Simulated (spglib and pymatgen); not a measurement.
Space group P4/nmm, origin choice 1 (No. 129); a = b = 3.8731 Å, c = 9.8993 Å, α = β = γ = 90.00°

| atom | site | symmetry | x | y | z |
|---|---|---|---|---|---|
| Dy | 2c | 4mm | 0.5000 | 0.0000 | 0.2368 |
| Cu | 2b | -4m2 | 0.5000 | 0.5000 | 0.5000 |
| As | 2a | -4m2 | 0.0000 | 0.0000 | 0.0000 |
| As | 2c | 4mm | 0.0000 | 0.5000 | 0.3420 |

List the strongest reflections for Cu Kα radiation (λ = 1.54184 Å).

Simulated powder pattern, Cu Kα, λ = 1.54184 Å (kinematic, ideal powder, no thermal factors, no anomalous dispersion; the 30 strongest lines at most, above 1 %, up to 2θ = 90°):

| 2θ (°) | I/Imax (%) | hkl |
|---|---|---|
| 8.93 | 2.7 | (001) |
| 17.92 | 2.3 | (002) |
| 24.68 | 23 | (101) |
| 27.02 | 1.1 | (003) |
| 29.28 | 16 | (102) |
| 32.70 | 5.4 | (110) |
| 33.96 | 1.6 | (111) |
| 35.75 | 29 | (103) |
| 36.30 | 15 | (004) |
| 37.53 | 100 | (112) |
| 43.39 | 7.0 | (104) |
| 46.92 | 34 | (200) |
| 51.86 | 17 | (105) |
| 53.72 | 6.0 | (211) |
| 56.27 | 5.1 | (212) |
| 60.35 | 13 | (213) |
| 60.73 | 13 | (204) |
| 65.81 | 4.0 | (214) |
| 66.12 | 7.5 | (116) |
| 68.52 | 11 | (220) |
| 70.95 | 4.5 | (107) |
| 72.51 | 13 | (215) |
| 74.05 | 1.2 | (301) |
| 75.69 | 2.9 | (117) |
| 77.07 | 1.8 | (008) |
| 79.76 | 2.9 | (303) |
| 80.09 | 5.7 | (224) |
| 80.84 | 21 | (312) |
| 84.91 | 1.6 | (207) |
| 89.46 | 5.2 | (217) |

The structure is the DFT-relaxed one (GGA, GGA+U or r2SCAN) of Materials Project entry mp-10992. (spglib and pymatgen; tolerance 0.01 Å.)
